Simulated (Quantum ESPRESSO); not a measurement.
Field gradients of Sr$_{2}$LuNbO$_{6}$ from PBE PAW (JTH datasets; density from pw.x of a modified build of Quantum ESPRESSO, gradients reconstructed from it by a script). The input of pw.x:

```
&CONTROL
  calculation = 'scf'
  prefix = 'x'
  pseudo_dir = './pseudo'
  outdir = './out'
  tprnfor = .true.
/
&SYSTEM
  ibrav = 0
  nat = 10
  ntyp = 4
  ecutwfc = 45
  ecutrho = 180
  occupations = 'fixed'
  nbnd = 51
/
&ELECTRONS
  conv_thr = 1e-11
/
ATOMIC_SPECIES
Sr 87.620 Sr.GGA_PBE-JTH.UPF
Lu 174.967 Lu.GGA_PBE-JTH.UPF
Nb 92.906 Nb.GGA_PBE-JTH.UPF
O 15.999 O.GGA_PBE-JTH.UPF
CELL_PARAMETERS angstrom
    0.000000000000     4.165685000000     4.165685000000
    4.165685000000     0.000000000000     4.165685000000
    4.165685000000     4.165685000000     0.000000000000
ATOMIC_POSITIONS crystal
Sr     0.250000000000     0.250000000000     0.250000000000
Sr     0.750000000000     0.750000000000     0.750000000000
Lu     0.500000000000     0.500000000000     0.500000000000
Nb     0.000000000000     0.000000000000     0.000000000000
O      0.759060000000     0.240940000000     0.240940000000
O      0.240940000000     0.759060000000     0.759060000000
O      0.240940000000     0.759060000000     0.240940000000
O      0.759060000000     0.240940000000     0.759060000000
O      0.240940000000     0.240940000000     0.759060000000
O      0.759060000000     0.759060000000     0.240940000000
K_POINTS automatic
5 5 5 0 0 0
```
The geometry is a computed Materials Project entry, not a measured one. It is Sr2LuNbO6 in Fm-3m; whether this form has been observed was not checked. Stability against distortions was not tested. Forces on the atoms reach 1.19 eV/Å at this level. The run has no spin polarisation.

Vzz is the sum of three terms, each taken along its main axis: the smooth valence density, the ions (nucleus and frozen core) with the augmentation charges of all other spheres, and the all-electron minus smooth density in the atom's own sphere. The split hangs on the datasets.  Cores are frozen. Against all-electron runs on small test molecules, this scheme's |Vzz| missed by −2 to +6 % on O.

| site | smooth valence density | ions and other spheres | own sphere | Vzz (a.u.) |
|---|---|---|---|---|
| O (atoms 5, 6, 7, 8, 9, 10) | -0.648 | 0.632 | ? | ? |

### Question
Fill in the missing entries.

### Answer

- O (atoms 5, 6, 7, 8, 9, 10), own sphere: -0.135
- O (atoms 5, 6, 7, 8, 9, 10), Vzz (a.u.): -0.150
